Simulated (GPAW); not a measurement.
**Predicting one run from its neighbours: the energy against the mesh, CdS (R3m, 2 atoms in the cell)**

```xyz
2
Lattice="0.0000 2.8954 2.8954 2.8954 0.0000 2.8954 2.8954 2.8954 0.0000" Properties=species:S:1:pos:R:3 pbc="T T T"
Cd     0.0289     0.0289     0.0289
S      1.4477     1.4477     1.4477
```

Level of theory: PBE, GPAW PAW datasets PBE (gpaw-data 1.0.1) (plane waves; GPAW).

Base settings: mode = pw; ecut = 600 eV; xc = PBE; kpts = 5 5 5; mesh shift (steps) = 0 0 0; occupations.name = fermi-dirac; occupations.width = 0.02 eV; nbands = -4; convergence.density = 1e-05 e/electron; convergence.bands = -2.

The last step of the ladder, which sets the zero, is kpts = 19 19 19.

The starting cell has typed, rounded lattice constants, without a prior relaxation at this level. Its lattice was rescaled by up to half a per cent. One atom was moved a little off its site on purpose. In the cell shown, with a pressure of about 4 GPa the cell is away from its equilibrium volume at this level.

In a gapped crystal the sum over the mesh converges exponentially with the size of the supercell that the mesh stands for: ln(ΔF) = a + b·N.

| kpts | divisions along the first axis | F less the last step's (meV/atom) | ln of it |
|---|---|---|---|
| 3 3 3 | 3 | 81.77 | 4.404 |
| 4 4 4 | 4 | 17.34 | 2.853 |
| 5 5 5 | 5 | 4.39 | 1.479 |
| 6 6 6 | 6 | ? | ? |
| 7 7 7 | 7 | 0.43 | -0.844 |

### Question
Fit the line to the 4 rows given and predict the withheld one.

### Answer
Means: x̄ = 4.7500, ȳ = 1.9730. Σ(x − x̄)(y − ȳ) = -11.38 and Σ(x − x̄)² = 8.750, so b = -1.300 and a = ȳ − b·x̄ = 8.1480; each further division cuts the miss by a factor of 3.7. The largest residual of the fitted rows is 0.17. At x = 6 the line gives 0.348, that is 1.42 meV/atom. The run gave 1.30 meV/atom, a miss of 0.12 meV/atom (9 %). The table is a window of a longer ladder. The rows were chosen because the form fits them, the withheld one included, so this shows the method and is no test of the form.

Left out of this page: 9 runs of the series outside the window shown, repeating another row's setting, or not comparable.
